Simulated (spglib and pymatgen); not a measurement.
Simulated powder pattern, Co Kα, λ = 1.79026 Å (kinematic, ideal powder, no thermal factors, no anomalous dispersion; the 14 strongest lines at most, above 1 %, up to 2θ = 90°):

```json
[
 {"2θ (°)": "17.65", "I/Imax (%)": "1.1"},
 {"2θ (°)": "35.74", "I/Imax (%)": "2.7"},
 {"2θ (°)": "40.12", "I/Imax (%)": "1.3"},
 {"2θ (°)": "44.14", "I/Imax (%)": "100"},
 {"2θ (°)": "47.89", "I/Imax (%)": "2.1"},
 {"2θ (°)": "51.43", "I/Imax (%)": "50"},
 {"2θ (°)": "54.80", "I/Imax (%)": "2.2"},
 {"2θ (°)": "61.17", "I/Imax (%)": "2.6"},
 {"2θ (°)": "67.16", "I/Imax (%)": "1.0"},
 {"2θ (°)": "72.90", "I/Imax (%)": "1.2"},
 {"2θ (°)": "75.71", "I/Imax (%)": "30"},
 {"2θ (°)": "86.64", "I/Imax (%)": "1.3"},
 {"2θ (°)": "89.34", "I/Imax (%)": "1.5"}
]
```

Question: Pick the candidate that matches the pattern.
A) Nd2Si5Rh3, Ibam (No. 72), a = 9.9292 Å, b = 11.7541 Å, c = 5.8214 Å, α = β = γ = 90.00°
B) Y4Si5Rh9, R-3m, hexagonal axes (No. 166), a = b = 5.5112 Å, c = 33.4849 Å, α = β = 90.00°, γ = 120.00°
C) Ce4Si3Rh4, C2/c (No. 15), a = 20.5870 Å, b = 5.6285 Å, c = 7.9045 Å, α = γ = 90.00°, β = 110.15°
D) Ce4SiRh12, Im-3m (No. 229), a = b = c = 8.2518 Å, α = β = γ = 90.00°

Answer: D, Ce4SiRh12, Im-3m (No. 229), a = b = c = 8.2518 Å, α = β = γ = 90.00°

Other candidates: Ce4Si3Rh4, DFT-relaxed, Materials Project mp-1006390; Y4Si5Rh9, DFT-relaxed, Materials Project mp-569280; Nd2Si5Rh3, DFT-relaxed, Materials Project mp-1209907.

Structure: Materials Project mp-1190081, relaxed with DFT. Worked out with spglib and pymatgen to 0.01 Å.
